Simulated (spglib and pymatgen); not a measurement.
```cif
data_B2F10Li4
_chemical_formula_sum 'Li4 B2 F10'
_space_group_name_H-M_alt 'P 1'
_space_group_IT_number 1
_cell_length_a 7.10238
_cell_length_b 7.10238
_cell_length_c 7.10238
_cell_angle_alpha 136.584
_cell_angle_beta 136.584
_cell_angle_gamma 63.079
loop_
_space_group_symop_operation_xyz
  'x, y, z'
loop_
_atom_site_label
_atom_site_type_symbol
_atom_site_fract_x
_atom_site_fract_y
_atom_site_fract_z
_atom_site_occupancy
Li1 Li 0.37500 0.12500 0.75000 1
Li2 Li 0.87500 0.62500 0.25000 1
Li3 Li 0.37500 0.62500 0.25000 1
Li4 Li 0.37500 0.62500 0.75000 1
B1 B 0.00000 0.00000 0.00000 1
B2 B 0.75000 0.25000 0.50000 1
F1 F 0.25000 0.75000 0.50000 1
F2 F 0.50000 0.50000 0.00000 1
F3 F 0.06662 0.84493 0.77831 1
F4 F 0.59493 0.31662 0.27831 1
F5 F 0.06662 0.28831 0.22169 1
F6 F 0.03831 0.31662 0.72169 1
F7 F 0.68338 0.96169 0.27831 1
F8 F 0.15507 0.93338 0.22169 1
F9 F 0.68338 0.40507 0.72169 1
F10 F 0.71169 0.93338 0.77831 1
```

Determine the space group and list the independent atoms.

Tetragonal, point group 4/mmm, Pearson symbol tI32; the primitive cell holds 16 atoms. Sites, in one of the equivalent choices of origin:

Space group I4₁/amd, origin choice 1 (No. 141); a = 5.254 Å, b = 5.254 Å, c = 12.106 Å, α = 90.00°, β = 90.00°, γ = 90.00°

```tsv
atom	site	symmetry	x	y	z
Li	8d	.2/m.	0.2500	0.0000	0.3750
B	4a	-4m2	0.0000	0.0000	0.0000
F	4b	-4m2	0.0000	0.0000	0.5000
F	16h	.m.	0.2217	0.0000	0.0666
```

Structure: Materials Project mp-1188485, relaxed with DFT. By spglib and pymatgen, symprec 0.01 Å.
